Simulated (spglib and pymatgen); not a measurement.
SrHfO3 in P4/mbm

Space group P4/mbm (No. 127); a = 5.735 Å, b = 5.735 Å, c = 4.136 Å, α = 90.00°, β = 90.00°, γ = 90.00°

| atom | site | symmetry | x | y | z |
|---|---|---|---|---|---|
| Sr | 2d | m.mm | 0.0000 | 0.5000 | 0.0000 |
| Hf | 2b | 4/m.. | 0.5000 | 0.5000 | 0.5000 |
| O | 4h | m.2m | 0.2006 | 0.2994 | 0.5000 |
| O | 2a | 4/m.. | 0.0000 | 0.0000 | 0.0000 |

**Question.** List all atoms of the conventional cell.

**Answer.** 10 atoms, in fractional coordinates:

| atom | x | y | z |
|---|---|---|---|
| Sr | 0.0000 | 0.5000 | 0.0000 |
| Sr | 0.5000 | 0.0000 | 0.0000 |
| Hf | 0.0000 | 0.0000 | 0.5000 |
| Hf | 0.5000 | 0.5000 | 0.5000 |
| O | 0.2006 | 0.2994 | 0.5000 |
| O | 0.2994 | 0.7994 | 0.5000 |
| O | 0.7006 | 0.2006 | 0.5000 |
| O | 0.7994 | 0.7006 | 0.5000 |
| O | 0.0000 | 0.0000 | 0.0000 |
| O | 0.5000 | 0.5000 | 0.0000 |

Coordinates from mp-550908 of the Materials Project (computed, not measured). (spglib and pymatgen; tolerance 0.01 Å.)
